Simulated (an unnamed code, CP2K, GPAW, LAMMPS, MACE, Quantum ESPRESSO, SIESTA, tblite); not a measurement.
# CP2K runs on amorphous 29Ga2O3-71GeO2 (mol %) (86 atoms), part 2 of 2

Aim: run amorphous 29Ga2O3-71GeO2 (mol %) (86 atoms) in CP2K and see how near its forces come to a plane-wave reference.

Program: CP2K 2026.2; the method stands at each step. Banners, paths, timers and routine set-up lines are dropped from the logs unmarked, and long logs keep their key lines alone; longer cuts are marked.

So far. Step 2 (PBE, DZVP-MOLOPT-SR, 800/50 Ry, diagonalisation): Forces lie 7.0 % from the reference's.

## (3) PBE, DZVP-MOLOPT-SR, 280/50 Ry, diagonalisation

Method: Kohn-Sham DFT, PBE, GTH-PBE pseudopotentials, Gaussian and plane waves, DZVP-MOLOPT-SR-GTH, diagonalisation.

Input file input.inp:

```
&GLOBAL
  PROJECT cell
  RUN_TYPE ENERGY_FORCE
  PRINT_LEVEL LOW
&END GLOBAL
&FORCE_EVAL
  METHOD QS
  STRESS_TENSOR ANALYTICAL
  &DFT
    BASIS_SET_FILE_NAME BASIS_MOLOPT
    POTENTIAL_FILE_NAME GTH_POTENTIALS
    &MGRID
      CUTOFF 280
      REL_CUTOFF 50
    &END MGRID
    &QS
      EPS_DEFAULT 1.0E-12
    &END QS
    &SCF
      SCF_GUESS ATOMIC
      EPS_SCF 1.0E-06
      MAX_SCF 200
      ADDED_MOS 14
      &DIAGONALIZATION
        ALGORITHM STANDARD
      &END DIAGONALIZATION
      &SMEAR ON
        METHOD FERMI_DIRAC
        ELECTRONIC_TEMPERATURE [K] 580
      &END SMEAR
      &MIXING
        METHOD BROYDEN_MIXING
        ALPHA 0.3
        NBROYDEN 8
      &END MIXING
      &PRINT
        &RESTART OFF
        &END RESTART
      &END PRINT
    &END SCF
    &XC
      &XC_FUNCTIONAL PBE
      &END XC_FUNCTIONAL
    &END XC
    &PRINT
      &MULLIKEN ON
      &END MULLIKEN
      &HIRSHFELD ON
        SHAPE_FUNCTION DENSITY
      &END HIRSHFELD
      &MO ON
        EIGENVALUES T
        OCCUPATION_NUMBERS T
        MO_INDEX_RANGE 279 302
        &EACH
          QS_SCF 0
        &END EACH
        ADD_LAST NUMERIC
      &END MO
    &END PRINT
  &END DFT
  &SUBSYS
    &CELL
      A 11.14215 0.00000 0.00000
      B 0.00000 11.14215 0.00000
      C 0.00000 0.00000 11.14215
    &END CELL
    &TOPOLOGY
      COORD_FILE_NAME structure.xyz
      COORD_FILE_FORMAT XYZ
    &END TOPOLOGY
    &KIND Ga
      BASIS_SET DZVP-MOLOPT-SR-GTH-q13
      POTENTIAL GTH-PBE-q13
    &END KIND
    &KIND Ge
      BASIS_SET DZVP-MOLOPT-SR-GTH-q4
      POTENTIAL GTH-PBE-q4
    &END KIND
    &KIND O
      BASIS_SET DZVP-MOLOPT-SR-GTH-q6
      POTENTIAL GTH-PBE-q6
    &END KIND
  &END SUBSYS
  &PRINT
    &FORCES ON
    &END FORCES
    &STRESS_TENSOR ON
    &END STRESS_TENSOR
  &END PRINT
&END FORCE_EVAL
```

Input file structure.xyz:

```xyz
86

Ga 9.00152 3.27925 6.39805
Ga 8.91405 10.57212 9.69222
Ga 9.95640 6.59638 2.27734
Ga 10.73156 2.37729 8.82659
Ga 5.10990 2.27333 2.52849
Ga 0.76079 10.75251 9.60074
Ga 10.23473 1.29873 0.95600
Ga 10.48721 10.25067 3.63468
Ga 5.33631 0.85204 8.84130
Ga 9.96788 7.04340 5.56851
Ga 10.71496 9.82203 6.61643
Ga 2.73651 10.87474 6.96529
Ga 8.10324 1.57160 3.79067
Ga 8.19427 5.01731 4.54176
Ge 3.80482 9.31651 9.69490
Ge 7.72541 0.04813 7.02223
Ge 0.66151 5.07959 10.70181
Ge 10.47585 7.44507 9.01199
Ge 5.14600 10.15640 1.55879
Ge 2.69473 2.86944 9.58158
[... 62 atom lines left out ...]
O 3.24883 2.44191 2.43200
O 2.64559 3.70332 8.03906
O 9.31216 10.66839 7.62680
O 8.09076 4.35045 11.03340
```

Run with:

```console
OMP_NUM_THREADS=2 cp2k.psmp -i input.inp > output.txt
```

Numbers of over 12 decimals in the logs are rounded to 6 here.

What it wrote:

```text
CP2K| version string:                                       CP2K version 2026.2
 CP2K| Input file name                                                 input.inp
 GLOBAL| Basis set file name                                        BASIS_MOLOPT
 GLOBAL| Potential file name                                      GTH_POTENTIALS
[... lines left out ...]
 Number of electrons:                                                        580
[... lines left out ...]
  Step     Update method    Convergence         Total energy    Change
[... lines left out ...]
  *** SCF run converged in    17 steps ***
[... lines left out ...]
  Fermi energy:                                                 0.054096
  Total energy:                                             -1993.577022
  Total energy (extrapolated to T->0):                      -1993.577020
[... lines left out ...]
 MO| E(Fermi):            0.054096 a.u.          1.472039 eV
[... lines left out ...]
 ENERGY| Total FORCE_EVAL ( QS ) energy [hartree]          -1993.577024
[... lines left out ...]
 FORCES|      1  1.27822113E-02 -9.29258279E-02  3.38417523E-02   9.97188980E-02
 FORCES|      2 -2.68260910E-03  2.02177613E-02 -4.83080776E-02   5.24368632E-02
 FORCES|      3 -4.32902124E-02 -2.58030749E-02 -1.14320885E-02   5.16772079E-02
[...]
FORCES|     85  1.56934718E-02 -7.23247549E-03  2.36578574E-02   2.92965523E-02
 FORCES|     86 -3.98830066E-03  5.53911340E-03 -3.35495659E-03   7.60552780E-03
 FORCES| Sum    -4.03168767E-01  1.10142053E-01 -3.25436346E-01
 FORCES| Total atomic force                                       5.29702881E-01
 STRESS| Analytical stress tensor [bar]
 STRESS|                        x                   y                   z
 STRESS|      x        3.16627629914E+03   1.63387678174E+04   2.15358729152E+03
 STRESS|      y        1.63387678174E+04  -1.98575319744E+04  -1.06392852989E+04
 STRESS|      z        2.15358729152E+03  -1.06392852989E+04  -1.94556058193E+03
 STRESS| 1/3 Trace                                            -6.21227208572E+03
```

Against the reference:

| Quantity | Value |
| --- | --- |
| r.m.s. force component | 1.459 eV/Å |
| r.m.s. difference of force components | 1139 meV/Å |
| longest difference of force vectors | 7552 meV/Å |
| force difference over r.m.s. force | 132.5 % |
| slope of forces against the reference's | 1.062 |
| correlation of force components | 0.6282 |
| gap (highest filled to lowest empty level) | 1.029 eV |
| gap difference | -0.0669 eV |
| pressure | -0.6212 GPa |
| pressure difference | 2.199 GPa |
| energy less the same-level run's | -33.11 meV/atom |
| r.m.s. force difference from the same-level run | 1139 meV/Å |

This is a coarse setting, run to see what it loses.

Against the first run (7.0 %), the force difference from the reference is 132 %: the grid matters here.

The difference per atom is largest on Ga (4.7 eV/Å on average, against 0.22 on O). The forces add up to 27 eV/Å instead of zero, usually a sign of too coarse a grid.

## (4) Another try, on a changed input

input.inp, as its differences from that of step 3:

```diff
@@ -12,4 +12,5 @@
     &MGRID
-      CUTOFF 280
+      CUTOFF 800
       REL_CUTOFF 50
+      NGRIDS 5
     &END MGRID
@@ -21,3 +22,3 @@
       EPS_SCF 1.0E-06
-      MAX_SCF 200
+      MAX_SCF 60
       ADDED_MOS 14
@@ -41,3 +42,3 @@
     &XC
-      &XC_FUNCTIONAL PBE
+      &XC_FUNCTIONAL PBE96
       &END XC_FUNCTIONAL
```

structure.xyz is that of step 3.

What it wrote:

```text
*   ___                                                                       *
 *  /   \                                                                      *
 * [ABORT]                                                                     *
 *  \___/                   invalid value for enumeration:PBE96                *
 *    |                                                                        *
 *  O/|                                                                        *
 * /| |                                                                        *
```

The program stopped at the start. The fault in the input: an unknown functional (functional pbe96).

## (5) The ladder

Differences are against the plane-wave reference, forces as r.m.s. over components; share is that over the reference's r.m.s. force, slope the least-squares factor from reference forces to these. Total energies of different programs have different zeros and aren't compared.

```csv
run,"Δ force, r.m.s. (meV/Å)",share (%),slope,Δ pressure (GPa),Δ gap (eV)
reference,-,-,-,-,-
"CP2K PBE, DZVP-MOLOPT-SR, 800/50 Ry, diagonalisation",60.0,6.97,1.031,1.23,-0.0613
"CP2K PBE, DZVP-MOLOPT-SR, 280/50 Ry, diagonalisation (coarse)",1139,132,1.062,2.20,-0.0669
```

Rows marked coarse were listed beforehand as settings not expected to be converged; some can still land near the reference.

Symmetry, cutoffs, thresholds, outputs and thread counts weren't matched or tuned between programs.

Within one program, basis, potentials and functional, energies share a zero. Each run against its twin at the usual cutoff or grid and solver:

```csv
run,twin,Δ energy (meV/atom),"Δ force, r.m.s. (meV/Å)"
"CP2K PBE, DZVP-MOLOPT-SR, 280/50 Ry, diagonalisation","DZVP-MOLOPT-SR, 800/50 Ry, diagonalisation",-33.1,1139
```

## (6) Results

* nearest in forces: CP2K PBE, DZVP-MOLOPT-SR, 800/50 Ry, diagonalisation, 7.0 %

In words: The PBE run in local orbitals, coarse settings apart, differs by 7.0 % (CP2K PBE, DZVP-MOLOPT-SR, 800/50 Ry, diagonalisation); basis, grid and potentials can all enter. Runs with settings chosen to be coarse differ by 132 % (CP2K PBE, DZVP-MOLOPT-SR, 280/50 Ry, diagonalisation), their programs' other errors included. At the same functional, gaps differ from the reference's 1.10 eV by between -0.07 and -0.06 eV. In pressure, CP2K PBE, DZVP-MOLOPT-SR, 280/50 Ry, diagonalisation misses by +2.2 GPa, at the same functional. The potentials hold different valence shells: 750 electrons in the reference, 580 in CP2K with DZVP-MOLOPT-SR; this bears on differences. The reference's pressure holds the uncorrected Pulay stress of its 60 Ry basis, so small pressure differences, and their order, may be the reference's own error. The quench rate of 100 K/ps is many orders above laboratory rates, so the cell is likely richer in defects and strain than a real sample. The network of bonds at the start is that of the classical potential that made the cell, and needn't be the one that DFT or experiment would give. The reference's pressure of -2.8 GPa belongs to a cell and atoms that aren't relaxed at this level. The electronic-structure runs sample only Γ, in a cell whose shortest periodic width is 11 Å.

[Also dropped from logs without a mark: logging warnings of Python, and SIESTA's first energy breakdown and zero terms.]

[Logs are printed without paths, hosts, clocks, repeated set-up lines and the standing remarks that a program may print on its own settings, such as how far it seeks lower states.]

[Hosts, paths, dates, database ids (printed as entryN), source tags and the programs' standing remarks are cut or masked in the printed files.]

[This study's Quantum ESPRESSO runs used version 7.5.]
